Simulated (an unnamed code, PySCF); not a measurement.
Molecule: SiF (charge 0, doublet). 
Coordinates optimised at B3LYP-D3(BJ)/def2-TZVP (unnamed code):
```
Si
F 1 1.6188
```
Charge 0, spin multiplicity 2.

Dipole moments at this geometry, in debye (magnitudes).

| level | program | dipole (D) |
|---|---|---|
| BLYP/def2-TZVPD | unnamed code | 0.85 |
| B97M-V/def2-TZVPD | unnamed code | 0.80 |
| B3LYP/def2-TZVPD | unnamed code | [?] |
| PBE0/def2-TZVPD | unnamed code | 0.89 |
| BHLYP/def2-TZVPD | unnamed code | 1.05 |
| TPSSh/def2-TZVPD | PySCF | 0.80 |
| r2SCANh/def2-TZVPD | unnamed code | 0.82 |
| PW6B95/def2-TZVPD | PySCF | 0.98 |
| wB97X-V/def2-TZVPD | unnamed code | 0.88 |
| CCSD(T)/aug-cc-pV(D+d)Z | unnamed code | [?] |

### Question
Some entries are withheld; supply them.

### Answer

- B3LYP/def2-TZVPD, dipole (D): 0.94
- CCSD(T)/aug-cc-pV(D+d)Z, dipole (D): 0.97
